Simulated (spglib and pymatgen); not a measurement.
ErWClO4: monoclinic, a = 10.3290 Å, b = 7.3205 Å, c = 6.9640 Å, α = 90.00°, β = 107.91°, γ = 90.00°.

**Question.** Give the spacings of the planes (2 -1 -1) and (-1 1 1) and the angle between them.

**Answer.** d(2 -1 -1) = 3.954 Å, d(-1 1 1) = 4.860 Å, angle between normals 157.2°; both lie in the zone [0 -1 1].

**Question.** Give the spacings of the planes (-2 3 2) and (-1 2 2) and the angle between them.

**Answer.** d(-2 3 2) = 1.951 Å, d(-1 2 2) = 2.522 Å, angle between normals 15.9°; both lie in the zone [2 2 -1].

**Question.** Give the spacings of the planes (312) and (-1 1 3) and the angle between them.

**Answer.** d(312) = 1.963 Å, d(-1 1 3) = 2.205 Å, angle between normals 47.1°; both lie in the zone [1 -11 4].

The structure is the DFT-relaxed one (GGA, GGA+U or r2SCAN) of Materials Project entry mp-1103556. Analysis: spglib and pymatgen, 0.01 Å.
